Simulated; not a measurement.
Gas-phase reaction in SMILES: CC[C](CC)CC → C[CH]C(C)(C)CC
Each molecule is optimised on its own at B3LYP-D3(BJ)/def2-TZVP, one conformer each, not searched for the lowest. Frequencies are from the program.

Quantity: isomerisation energy (0 K, with B3LYP-D3(BJ) harmonic zero-point energies), in eV. Cores are frozen in the correlated levels unless marked. Open shells are spin-unrestricted. No spin-orbit coupling. No relativistic terms. Basis-set limits of correlation are two-point, X^-3; Hartree-Fock from the larger set. The bracket is a focal-point correction in the basis named.

| level | program | isomerisation energy (eV) |
|---|---|---|
| HF/STO-3G | unnamed code | 0.16 |

**Question.** What does RI-MP2/CBS(cc-pVTZ,cc-pVQZ)+[CCSD(T)-MP2]/cc-pVTZ give?

**Answer.** -0.06 eV, so HF/STO-3G differs from it by 0.22 eV.
